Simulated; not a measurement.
We look at the reaction energy. Reaction: Co (hcp) + 1/2 O2 (gas) → CoO (R-3m). The sign is products less reactants.

CoO (R-3m), 64 atoms in the cell, the relaxed perfect crystal repeated, atoms not moved again; metallic (partly filled levels) with PBE; spin state with PBE: moments up on 16 and down on 16 atoms, net moment 0.0 μB a cell, k-point mesh 3×3×3 on the run's own vectors.

Co (hcp, P6₃/mmc), 2 atoms in the cell; spin state with PBE: parallel moments, net moment 3.2 μB a cell, k-point mesh 30×30×16 on the run's own vectors. Conventional cell: a = 2.4934 Å, b = 2.4934 Å, c = 4.0370 Å, α = 90.00°, β = 90.00°, γ = 120.00°.

An isolated O2 molecule (triplet) in a box of 11 × 11 × 13 Å.

Computed with an electronic-structure code (plane waves, PAW), its PAW set soft_1, cutoff 420 eV, 500 eV for r2SCAN. The structures are at rest with PBE; other levels are single points on them. Neutral cells; Fermi-Dirac smearing of at most 0.10 eV in the solids, energies taken to zero width. The lattices are those relaxed with PBE, so at other levels the solids can be strained, which adds to the spread. A dispersion term (D3(BJ), or D4 for r2SCAN) was computed beside these levels and is taken off wherever the name lacks it. Space groups of crystals are read within 0.01 Å. Static lattices, no vibrational contributions. The structures are the rest points that the relaxations reached, not proven lowest. No Hubbard U is applied. No search over spin orders was made beyond those shown. The state moves with the level: Co (hcp) has a net moment of 3.5 μB with r2SCAN and 3.2 μB with PBE.

Task: What value does r2SCAN give?

Result: -2.04 eV, for Co (hcp) + 1/2 O2 (gas) → CoO (R-3m).

Task: What do the other levels give, and how wide is the spread?

Result: 
```tsv
Method	value (eV)	less r2SCAN
PBE	-1.21	0.83
```

The levels shown span 0.83 eV, from r2SCAN (-2.04) to PBE (-1.21).

The program is a code for electronic structure.
